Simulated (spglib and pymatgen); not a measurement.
# TlBr₂ in Pnna

Space group Pnna (No. 52); a = 8.084 Å, b = 10.412 Å, c = 10.603 Å, α = β = γ = 90.00°

```csv
atom,site,symmetry,x,y,z
Tl,4d,2..,0.6783,0.2500,0.2500
Tl,4c,..2,0.2500,0.0000,0.1772
Br,8e,1,0.3526,0.1935,0.0434
Br,8e,1,0.4948,0.0463,0.6790
```

### Question
Do the factor-group analysis of the Γ-point phonons.

### Answer
Point group mmm, 24 atoms in the primitive cell, 72 modes. Γ = 8Ag + 9B1g + 10B2g + 9B3g + 8Au + 9B1u + 10B2u + 9B3u. Acoustic: B1u + B2u + B3u. IR active: 8B1u + 9B2u + 8B3u. Raman active: 8Ag + 9B1g + 10B2g + 9B3g. Silent: 8Au. (Labels as in phonopy's character tables, standard setting.)

Coordinates from mp-27398 of the Materials Project (computed, not measured). By spglib and pymatgen, symprec 0.01 Å.
